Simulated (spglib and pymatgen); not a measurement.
A powder of Dy₂Be₂SiO₇ is tetragonal.

Simulated powder pattern, Cu Kα, λ = 1.54184 Å (kinematic, ideal powder, no thermal factors, no anomalous dispersion; the 18 strongest lines at most, above 1 %, up to 2θ = 90°):

```
2θ (°)  I/Imax (%)
------  ----------
18.51           51
25.29           25
27.15           51
30.67           27
33.06          100
37.54           10
38.77           17
43.29           19
46.94           42
51.29           12
52.89           12
53.44           11
55.00           14
55.07           18
56.52           19
64.91           15
71.99           15
81.15           12
```

Question: What lattice and cell parameters give these lines?

Answer: Centring P, a = b = 7.3443 Å, c = 4.7923 Å, α = β = γ = 90.00°. Lines: 18.51° (001), 25.29° (111), 27.15° (210), 30.67° (201), 33.06° (211), 37.54° (002), 38.77° (310), 43.29° (311), 46.94° (212), 51.29° (410), 52.89° (330), 53.44° (401), 55.00° (411), 55.07° (312), 56.52° (331), 64.91° (213), 71.99° (521), 81.15° (522). The structure behind the pattern has space group P-42₁m (No. 113); the lines alone need not fix it.

The structure is the DFT-relaxed one (GGA, GGA+U or r2SCAN) of Materials Project entry mp-1213057. (spglib and pymatgen; tolerance 0.01 Å.)
